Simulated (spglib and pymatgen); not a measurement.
```cif
data_Au8Lu20Te8
_chemical_formula_sum 'Lu20 Te8 Au8'
_space_group_name_H-M_alt 'Cmce'
_space_group_IT_number 64
_space_group_name_Hall '-C 2ac 2'
_cell_length_a 15.24281
_cell_length_b 7.83582
_cell_length_c 7.82693
_cell_angle_alpha 90.000
_cell_angle_beta 90.000
_cell_angle_gamma 90.000
loop_
_space_group_symop_operation_xyz
  'x, y, z'
  '-x, -y, -z'
  '-x+1/2, -y, z+1/2'
  'x+1/2, y, -z+1/2'
  'x, -y, -z'
  '-x, y, z'
  '-x+1/2, y, -z+1/2'
  'x+1/2, -y, z+1/2'
  'x+1/2, y+1/2, z'
  '-x+1/2, -y+1/2, -z'
  '-x, -y+1/2, z+1/2'
  'x, y+1/2, -z+1/2'
  'x+1/2, -y+1/2, -z'
  '-x+1/2, y+1/2, z'
  '-x, y+1/2, -z+1/2'
  'x, -y+1/2, z+1/2'
loop_
_atom_site_label
_atom_site_type_symbol
_atom_site_symmetry_multiplicity
_atom_site_Wyckoff_symbol
_atom_site_fract_x
_atom_site_fract_y
_atom_site_fract_z
_atom_site_occupancy
Lu1 Lu 4 a 0.00000 0.00000 0.00000 1
Lu2 Lu 16 g 0.12194 0.33784 0.16075 1
Te1 Te 8 d 0.20840 0.00000 0.00000 1
Au1 Au 8 f 0.00000 0.13658 0.36512 1
```

**Question.** Describe the stacking of atomic layers parallel to (110) and the surface mesh of an ideal cut.

**Answer.** Surface mesh 7.827 Å × 8.569 Å, angle 90.0°, area 67.07 Å². The stacking repeats (up to a lateral shift) every 6.969 Å. Layers (atoms within 0.1 Å grouped), per mesh:

| layer | height (Å) | atoms | gap to next (Å) |
|---|---|---|---|
| 1 | 0.00 | Lu | 0.28 |
| 2 | 0.28 | Lu | 0.28 |
| 3 | 0.56 | Lu | 0.67 |
| 4 | 1.23 | Au | 0.53 |
| 5 | 1.76 | Te Lu | 0.53 |
| 6 | 2.29 | Lu Te | 0.53 |
| 7 | 2.81 | Au | 0.67 |
| 8 | 3.48 | Lu | 0.28 |
| 9 | 3.76 | Lu | 0.28 |
| 10 | 4.05 | Lu | 0.67 |
| 11 | 4.72 | Au | 0.53 |
| 12 | 5.24 | Te Lu | 0.53 |
| 13 | 5.77 | Lu Te | 0.53 |
| 14 | 6.30 | Au | 0.67 |

Structure: Materials Project mp-1105499, relaxed with DFT. By spglib and pymatgen, symprec 0.01 Å.
